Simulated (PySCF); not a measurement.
Gas-phase reaction: 2 Si2H5 + 2 C3H8 → 2 (CH3)3SiH + Si2H6

Method: PySCF energies plus ideal-gas RRHO corrections (1 bar). † marks an energy on the PBE0/def2-TZVP geometry and frequencies; other levels use their own. CCSD(T) freezes the core. 6-31G* has spherical d functions here. Open shells (unrestricted): Si2H5 (multiplicity 2); the rest are closed-shell singlets. B3LYP is the form with VWN-RPA correlation. Si2H5: computed as isolated molecules; such fragments, hydroxides, amides, oligomers or adducts are transient or little studied in the gas. CCSD(T) isn't extrapolated to the basis-set limit. The harmonic model lacks anharmonicity and excited electronic states, which grow with temperature; levels with a mode under 35 cm⁻¹ are left out. Internal rotation in Si2H5, C3H8, (CH3)3SiH, Si2H6 is treated as a harmonic vibration of one conformer, which makes the entropy rough.

ΔH° and ΔS° at 298 K: B3LYP/6-31G* -394 kJ, -182 J/K; CCSD(T)/def2-SVP† -391 kJ, -184 J/K; M06-2X/def2-TZVP† -462 kJ, -184 J/K.

**Question.** With the heat capacities included, give log10 K (1 bar) at 600, 800, 1400, 1600, 2000 K from B3LYP/6-31G*, CCSD(T)/def2-SVP†, M06-2X/def2-TZVP†.

**Answer.** 
```
T (K)  B3LYP/6-31G*  CCSD(T)/def2-SVP†  M06-2X/def2-TZVP†
-----  ------------  -----------------  -----------------
600            25.1               24.7               30.9
800            16.7               16.4               21.1
1400            6.1                6.0                8.6
1600            4.4                4.3                6.6
2000            2.0                1.9                3.8
```
